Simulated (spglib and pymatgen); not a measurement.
## CsScCl3: a form to analyse

Space group P6₃/mmc (No. 194); a = 7.525 Å, b = 7.525 Å, c = 5.969 Å, α = 90.00°, β = 90.00°, γ = 120.00°

```csv
atom,site,symmetry,x,y,z
Cs,2d,-6m2,0.6667,0.3333,0.2500
Sc,2a,-3m.,0.0000,0.0000,0.0000
Cl,6h,mm2,0.1629,0.3258,0.2500
```

**Question.** Which lines does a powder of this crystal give with neutron radiation (λ = 1.5401 Å)?

**Answer.** Simulated powder pattern, neutron, λ = 1.5401 Å (kinematic, ideal powder, no thermal factors, coherent scattering alone; the 30 strongest lines at most, above 1 %, up to 2θ = 90°):

| 2θ (°) | d (Å) | I/Imax (%) | hkl |
|---|---|---|---|
| 13.57 | 6.517 | 66 | (1 0 -1 0) |
| 23.62 | 3.762 | 6.5 | (1 1 -2 0) |
| 29.90 | 2.985 | 9.9 | (0002) |
| 31.24 | 2.860 | 100 | (2 0 -2 1) |
| 32.97 | 2.714 | 9.2 | (1 0 -1 2) |
| 36.44 | 2.463 | 14 | (2 1 -3 0) |
| 38.46 | 2.338 | 21 | (1 1 -2 2) |
| 40.96 | 2.201 | 60 | (2 0 -2 2) |
| 47.83 | 1.900 | 15 | (2 1 -3 2) |
| 48.33 | 1.881 | 56 | (2 2 -4 0) |
| 50.43 | 1.807 | 11 | (3 1 -4 0) |
| 52.01 | 1.756 | 13 | (3 0 -3 2) |
| 53.93 | 1.698 | 38 | (2 0 -2 3) |
| 57.88 | 1.591 | 18 | (2 2 -4 2) |
| 58.67 | 1.572 | 33 | (4 0 -4 1) |
| 59.75 | 1.546 | 6.8 | (3 1 -4 2) |
| 62.00 | 1.495 | 11 | (3 2 -5 0) |
| 62.13 | 1.492 | 13 | (0004) |
| 63.93 | 1.455 | 7.7 | (1 0 -1 4) |
| 65.16 | 1.430 | 28 | (4 0 -4 2) |
| 73.72 | 1.284 | 15 | (4 1 -5 2) |
| 74.22 | 1.276 | 9.0 | (2 1 -3 4) |
| 75.31 | 1.261 | 23 | (4 0 -4 3) |
| 79.35 | 1.206 | 44 | (4 2 -6 1) |
| 82.39 | 1.169 | 52 | (2 2 -4 4) |
| 83.52 | 1.156 | 6.2 | (3 3 -6 2) |
| 84.01 | 1.151 | 11 | (3 1 -4 4) |
| 85.13 | 1.138 | 40 | (4 2 -6 2) |
| 86.78 | 1.121 | 20 | (2 0 -2 5) |
| 89.93 | 1.090 | 6.5 | (5 1 -6 2) |

Coordinates from mp-27359 of the Materials Project (computed, not measured). By spglib and pymatgen, symprec 0.01 Å.
